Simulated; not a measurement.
# Li_i (6-fold void) in Li2SnF6 (P-31m): charge-transition levels and formation energies

Wanted: the transition levels of a self-interstitial in Li2SnF6 (P-31m), from a cell of 72 host atoms with 1 Li put in.

Program: an electronic-structure code. Level of theory: place-levels on HSE06 runs: charge-transition levels and formation energies with image-charge correction and potential alignment at the atomic sites. Results are calculated unless marked as measured.

## 1. Set-up

The cell holds 73 atoms: 17 Li, 8 Sn and 48 F. Cell: a = 9.926 Å, b = 9.926 Å, c = 9.129 Å, α = 90.0°, β = 90.0°, γ = 120.0°. It derives from Li2SnF6 (space group P-31m). Nearest the centre at fractional (0.167, 0.333, 0.000): Li73 at 0.00 Å, F4 at 2.03 Å, F14 at 2.03 Å, F18 at 2.03 Å, F24 at 2.03 Å, F34 at 2.03 Å, F8 at 2.03 Å, Li11 at 2.28 Å.

As a file:

```xyz
73
Lattice="9.9260 0.0000 0.0000 -4.9630 8.5962 0.0000 0.0000 0.0000 9.1294" Properties=species:S:1:pos:R:3 pbc="T T T"
Li    2.4815    1.4327    2.2824
Li    0.0000    2.8654    2.2824
Sn    0.0000    0.0000    0.0000
F     0.8091    1.4014    1.1563
F     1.6724    2.8967    3.4084
F     3.3448    0.0000    1.1563
F     1.6182    0.0000    3.4084
F    -1.6724    2.8967    1.1563
F    -0.8091    1.4014    3.4084
Li    2.4815    1.4327    6.8471
Li    0.0000    2.8654    6.8471
Sn    0.0000    0.0000    4.5647
F     0.8091    1.4014    5.7210
F     1.6724    2.8967    7.9731
F     3.3448    0.0000    5.7210
F     1.6182    0.0000    7.9731
F    -1.6724    2.8967    5.7210
F    -0.8091    1.4014    7.9731
Li    0.0000    5.7308    2.2824
Li   -2.4815    7.1635    2.2824
Sn   -2.4815    4.2981    0.0000
F    -1.6724    5.6995    1.1563
F    -0.8091    7.1948    3.4084
F     0.8633    4.2981    1.1563
F    -0.8633    4.2981    3.4084
F    -4.1539    7.1948    1.1563
F    -3.2906    5.6995    3.4084
Li    0.0000    5.7308    6.8471
Li   -2.4815    7.1635    6.8471
Sn   -2.4815    4.2981    4.5647
F    -1.6724    5.6995    5.7210
F    -0.8091    7.1948    7.9731
F     0.8633    4.2981    5.7210
F    -0.8633    4.2981    7.9731
F    -4.1539    7.1948    5.7210
F    -3.2906    5.6995    7.9731
Li    7.4445    1.4327    2.2824
Li    4.9630    2.8654    2.2824
Sn    4.9630    0.0000    0.0000
F     5.7721    1.4014    1.1563
F     6.6354    2.8967    3.4084
F     8.3078    0.0000    1.1563
F     6.5812    0.0000    3.4084
F     3.2906    2.8967    1.1563
F     4.1539    1.4014    3.4084
Li    7.4445    1.4327    6.8471
Li    4.9630    2.8654    6.8471
Sn    4.9630    0.0000    4.5647
F     5.7721    1.4014    5.7210
F     6.6354    2.8967    7.9731
F     8.3078    0.0000    5.7210
F     6.5812    0.0000    7.9731
F     3.2906    2.8967    5.7210
F     4.1539    1.4014    7.9731
Li    4.9630    5.7308    2.2824
Li    2.4815    7.1635    2.2824
Sn    2.4815    4.2981    0.0000
F     3.2906    5.6995    1.1563
F     4.1539    7.1948    3.4084
F     5.8263    4.2981    1.1563
F     4.0997    4.2981    3.4084
F     0.8091    7.1948    1.1563
F     1.6724    5.6995    3.4084
Li    4.9630    5.7308    6.8471
Li    2.4815    7.1635    6.8471
Sn    2.4815    4.2981    4.5647
F     3.2906    5.6995    5.7210
F     4.1539    7.1948    7.9731
F     5.8263    4.2981    5.7210
F     4.0997    4.2981    7.9731
F     0.8091    7.1948    5.7210
F     1.6724    5.6995    7.9731
Li    0.0000    2.8654    0.0000
```

Screening for the image-charge correction: ε∞ = 2.29, ε0 = (6.70, 6.70, 8.44), from a response run on this crystal (DFPT, PBEsol) at that run's own cell.

The cell's shortest repeat is 9.1 Å.

## 2. What was run first

A transition level is the Fermi level at which two charge states cost the same, so each charge needs its own total energy, at its own relaxed structure.

Each atom starts 0.05 Å or so off its site in a random direction: a symmetric start keeps its symmetry, and would miss off-centre moves and Jahn–Teller distortions. Forces are taken at one point at (¼, ¼, ¼). The cell holds 1 electron more than the neutral one, with a uniform background that keeps it neutral on the whole.

One state's input; the others differ in charge, spin, start and seed, and in occupations where the table says so.

Input file qm1.relax/input.yaml:

```yaml
crystal:
  lattice:
    - [4.96300189, 3.0e-08, 0.0]
    - [-2.48150097, 4.2980857, 0.0]
    - [0.0, 0.0, 4.5647028]
  atoms:
    - { symbol: Li, position: [0.666667, 0.333333, 0.5] }
    - { symbol: Li, position: [0.333333, 0.666667, 0.5] }
    - { symbol: Sn, position: [0.0, 0.0, 0.0] }
    - { symbol: F, position: [0.326052, 0.326052, 0.253305] }
    - { symbol: F, position: [0.673948, 0.673948, 0.746695] }
    - { symbol: F, position: [0.673948, 0.0, 0.253305] }
    - { symbol: F, position: [0.326052, 0.0, 0.746695] }
    - { symbol: F, position: [0.0, 0.673948, 0.253305] }
    - { symbol: F, position: [0.0, 0.326052, 0.746695] }
  supercell: [2, 2, 2]
  defects:
    - { interstitial: { symbol: Li, position: [0.166667, 0.333333, 0.0] } }
total_charge: -1
basis:
  ecutwfc: 420
  xc_grid: 2
hamiltonian:
  xc: pbesol
kpoints:
  mp_grid: { grid: [1, 1, 1], shift: [0.25, 0.25, 0.25] }
scf:
  occupations: { method: fixed }
  max_iter: 60
output:
  forces: true
  charged_corrections:
    epsilon: 2.29
    static_epsilon: [6.7, 6.7, 8.44]
    defect_position: [0.166667, 0.333333, 0.0]
relax:
  f_tol: 0.02
  max_steps: 60
  random_displacement: { amplitude: 0.05, seed: 2034 }
checkpoint:
  write: "../qm1.relax.run"
  compress: false
  write_wavefunctions: true
  write_every: 100000
```

The run is started by

```
$ dft run input.yaml --threads 5 --pin off --max-ram 56524MiB --backend cuda --events-out ev --progress --plain --runs-dir out
```

Exact exchange opens the gap and lessens the self-interaction that spreads bound carriers; this run is a single point that starts from the saved hybrid relaxation.

The run of this state that the levels use, under HSE06:

Input file qm1.hybq/input.yaml:

```yaml
crystal:
  checkpoint: "../qm1.hrelax.run"
  host: checkpoint
total_charge: -1
basis:
  ecutwfc: 420
  xc_grid: 2
hamiltonian:
  xc: hse06
kpoints:
  mp_grid: { grid: [1, 1, 1], shift: [0.25, 0.25, 0.25] }
scf:
  occupations: { method: fixed }
  max_iter: 60
output:
  forces: true
  charged_corrections:
    epsilon: 2.29
    static_epsilon: [6.7, 6.7, 8.44]
    defect_position: [0.166667, 0.333333, 0.0]
  eigenvalues: true
  eigenstates: { localisation: true }
  populations: true
checkpoint:
  read: "../qm1.hrelax.run"
  write: "../qm1.hybq.run"
  compress: false
  write_wavefunctions: false
  write_every: 100000
```

Relaxations under PBEsol at one point at (¼, ¼, ¼); times on 1 × NVIDIA H100 80GB HBM3 with 5 threads of AMD EPYC 7R13 (Zen 3), shared host:

```csv
charge,moment (μB),occupations,outcome,steps,largest displacement against the far atoms (Å),time
−1,0,fixed,converged,15,0.40,19 s
0,1,fixed,converged,9,0.28,16 s
+1,0,fixed,converged,5,0.32,7.3 s
```

Relaxations under HSE06 at the zone centre alone; times on 1 × NVIDIA H100 80GB HBM3 with 5 threads of AMD EPYC 7R13 (Zen 3), shared host:

```csv
charge,moment (μB),occupations,outcome,steps,largest displacement against the far atoms (Å),time
−1,0,fixed,converged,4,0.41,24 s
0,1,fixed,converged,3,0.28,27 s
+1,0,fixed,converged,3,0.32,17 s
```

Single points under HSE06 at one point at (¼, ¼, ¼); times on 1 × NVIDIA H100 80GB HBM3 with 5 threads of AMD EPYC 7R13 (Zen 3), shared host:

```csv
charge,moment (μB),occupations,outcome,time
−1,0,fixed,converged,13 s
0,1,fixed,converged,33 s
+1,0,fixed,converged,14 s
```

Distances (Å) from Li73 to the nearest atoms after relaxation with HSE06:

```
charge  moment (μB)      1.      2.      3.      4.      5.      6.
    −1            0  F 1.82  F 1.82  F 1.99  F 1.99  F 2.14  F 2.14
     0            1  F 1.89  F 1.89  F 1.97  F 1.97  F 2.02  F 2.02
    +1            0  F 1.95  F 1.95  F 1.95  F 1.95  F 1.95  F 1.95
```

## 3. Levels against the band edges, HSE06

A charged cell interacts with its images and the background, and its potential has another zero than the host's. place-levels removes the first by a point-charge model, screened by the static dielectric constant since the ions have relaxed around the charge, and the second by comparing potentials at atoms far from the defect.

The host is a run of the defect-free crystal in the same cutoffs, grids and k-points, so that basis and sampling errors cancel in part in the differences. The host is run in a cell of 9 atoms on a matching mesh. Its band edges are searched through the zone by a band path, so the gap is smaller than, or equal to, that on the mesh. Chemical potentials are energies per atom of Li (bcc), run with the same functional and cutoff.

Input file levels.hybq.yaml:

```yaml
host:
  run: host.hybq.run
states: [qm1.hybq.run, q0_M1.hybq.run, qp1.hybq.run]
geometry_from:
  qm1.hybq.run: qm1.hrelax.run
  q0_M1.hybq.run: q0_M1.hrelax.run
  qp1.hybq.run: qp1.hrelax.run
  host.hybq.run: host.hrelax.run
chemical_potentials:
  Li:
    energy: -204.740814
    dataset: "<sha256 of the dataset>"
```

The run is started by

```
$ dft place-levels levels.hybq.yaml -- --threads 5 --pin off --max-ram 56524MiB
```

Numbers of over 12 decimals in the logs are rounded to 6 here.

The log of the run:

```text
[... repeated set-up lines and file paths are left out, and long positions are rounded to six places ...]
(+1/0) 6.949 eV above the valence edge, 0.932 eV under the conduction edge; not on the lower envelope
(0/-1) 6.470 eV above the valence edge, 1.411 eV under the conduction edge; not on the lower envelope
(+1/-1) 6.710 eV above the valence edge, 1.171 eV under the conduction edge: charges between them are lowest nowhere
formation energy of charge +1: -7.889 eV with the Fermi level at the valence edge
formation energy of charge 0: -0.940 eV with the Fermi level at the valence edge
formation energy of charge -1: +5.530 eV with the Fermi level at the valence edge
  edges by hse06, gap 7.881 eV; the host is sampled to repeats of 13.49 Å
  the defect's cells are sampled to repeats of 13.49 Å, like sampling
  charge +1: -90573.2937 eV with its correction of +0.376 eV, at epsilon [6.7, 6.7, 8.44], aligned at sites: +0.0686 eV, mean over 37 atomic sites at or beyond 4.56 Å from the defect at [0.1667, 0.3333, 0.0000], with -0.017110 for the charge's moments and [...]
  charge 0: +0.000 eV for its dipole among its images, +0.000 omitted
  charge -1: -90559.7288 eV with its correction of +0.174 eV, at epsilon [6.7, 6.7, 8.44], aligned at sites: +0.1337 eV, mean over 37 atomic sites at or beyond 4.56 Å from the defect at [0.1667, 0.3333, 0.0000], with -0.019759 for the charge's moments and [...]
  of the host: (host) hybrid's levels can ripple along a path where its exchange mesh is coarse, and an extremum then takes the crest, of which none of its warnings tells: converge the edges in the exchange mesh (kpoints.mp_grid)
  of states[2] (qp1.hybq.run): how wide its charge is, is not read beside other atoms or cores, and a band state would take no correction. [...]
  of states[1] (q0_M1.hybq.run): its displacements don't fall off away from the defect: farther atoms stand 0.055 Å off the host's places. [...]
  of states[0] (qm1.hybq.run): how wide its charge is, is not read beside other atoms or cores, and a band state would take no correction. [...]
```

Run time: 0.18 s. Hardware: 5 threads of AMD EPYC 7R13 (Zen 3), shared host.

Levels between the charges placed, in eV above the valence top:

```csv
,gap (eV),(+1/0),(0/−1)
HSE06,7.88,6.95,6.47
```

Corrections by state:

```
charge  moment (μB)  image terms and alignment (eV)  band filling (eV)                               ε used  over the lowest of its charge, as the program ranks them, band filling apart (eV)
    +1          0.0                           0.376                  -  principal values (6.70, 6.70, 8.44)                                                                              0.000
     0          1.0                           0.000                  -                                    -                                                                              0.000
    −1          0.0                           0.174                  -  principal values (6.70, 6.70, 8.44)                                                                              0.000
```

From the program's caveats on the states, each cut to its opening words:

- charge +1, −1: how wide its charge is, is not read beside other atoms or cores, and a band state would take no correction
- charge +1: its alignment with the host at atomic sites is doubtful: the mean over the far sites moves by +0.0519 eV from their farther parts to their nearer, more than [...]
- charge +1: its displacements don't fall off away from the defect: farther atoms stand 0.061 Å off the host's places
- charge 0 (1 μB): its displacements don't fall off away from the defect: farther atoms stand 0.055 Å off the host's places
- charge 0 (1 μB): flagged: stability check not made
- charge −1: its displacements don't fall off away from the defect: farther atoms stand 0.057 Å off the host's places

Chemical potentials of the elements' reference phases, run alike. Formation energies (elemental references), with the Fermi level at the valence top and at the conduction bottom (gap 7.88 eV):

| charge | at valence top (eV) | at conduction bottom (eV) | correction included (eV) |
| --- | --- | --- | --- |
| +1 | -7.89 | -0.01 | 0.38 |
| 0 | -0.94 | -0.94 | 0.00 |
| −1 | 5.53 | -2.35 | 0.17 |

(Fermi level (eV), lowest formation energy (eV)): (0.00, -7.89), (0.72, -7.17), (1.43, -6.46), (2.15, -5.74), (2.86, -5.03), (3.58, -4.31), (4.30, -3.59), (5.02, -2.87), (5.73, -2.16), (6.45, -1.44), (7.17, -1.63), (7.88, -2.35)

The lowest state changes at 6.71 eV (+1/−1) above the valence top. The step +1/−1 skips a computed charge state: negative-U behaviour.

## 4. What came out

| Property | Result |
| --- | --- |
| gap of the host | 7.88 eV (HSE06) |
| level (plus 1/0) | 6.95 eV above the valence top, not a change between lowest states |
| level (0/minus 1) | 6.47 eV above the valence top, not a change between lowest states |
| level (plus 1/minus 1) | 6.71 eV above the valence top |
| lowest of the charges placed, just above the valence top (0.02 eV) | +1 |
| lowest of the charges placed, just below the conduction bottom (0.02 eV) | −1 |
| lowest formation energy at mid-gap of the charges run, elemental references | -3.95 eV |

**Reading.** Of the charges placed (−1, 0 and +1), the lowest changes at 6.71 eV (+1/−1) above the valence top, in a gap of 7.88 eV. (+1/−1) passes over charge 0, which lies 0.24 eV above the two there; a lower structure or spin state of it, if missed, would change that. Charges above +1 and below −1 were not placed, so these runs say nothing of levels that involve them. States placed: +1 at 0 μB; 0 at 1 μB; −1 at 0 μB. Other spin states or structures, where not listed, weren't placed. The lowest formation energy (elemental references) is negative across the gap, so the defect would form by itself: these chemical potentials lie beyond what competing compounds allow, or the host is unstable against it. The program doubts the alignment of potentials for at least one state, a sign that the cell is small. What this leaves open: one k-point off the zone centre stands for the whole zone; where a gas molecule sets a chemical potential or the host's formation energy, its binding is uncorrected; spin–orbit coupling, which can matter with heavy atoms, is left out.

[Logs are printed without paths, hosts, clocks, repeated set-up lines and the standing remarks that a program may print on its own settings, such as how far it seeks lower states.]

[Hosts, paths, dates, database ids (printed as entryN), source tags and the programs' standing remarks are cut or masked in the printed files.]

[Where a table of states has a column of steps, it counts the stored structures, which are thinned; the runs took as many ionic steps or more.]

[A defect's name tells the site on which it was built; relaxed atoms can leave that site.]

[For some hosts the program warned that the k-mesh of the response run may be too coarse for force constants and the static dielectric constant; such warnings are not shown here.]
